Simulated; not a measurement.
One thermal frame of Al (fcc), cell Al108, begun in the crystal structure [in the run: it stayed crystalline; mean temperature 476 K (target 470 K); density 2.62 g/cm³, volume +3 % from the start crystal's], 470 K, computed (plane waves, PAW) at several levels on the same positions and k-sampling (one point, (1/4, 1/4, 1/4)); no spin polarisation or spin-orbit coupling.

The frame comes from MD with PBE. The base level is PBE (cutoff 420 eV), whose static pressure on this k-sampling is -0.3 GPa. On the run's last frame a denser k-mesh moved the forces by 0.037 eV/Å rms, the static pressure by 0.13 GPa and the free energy by -4 meV/atom, which is about how far such values are converged. That check is the base level's. Differences between levels on one k-sampling err less than the absolute values. Cutoffs of the other levels: 500 eV for r2SCAN, the files' default (420 eV for most) otherwise. Volume per atom 17.07 Å³.

```csv
level,static pressure less the base's (GPa),rms force change from the base (eV/Å),cost
PBE,0,0,(base)
r2SCAN,-2.8,0.03,(not compared)
```

The program is a quantum-chemistry and plane-wave code.
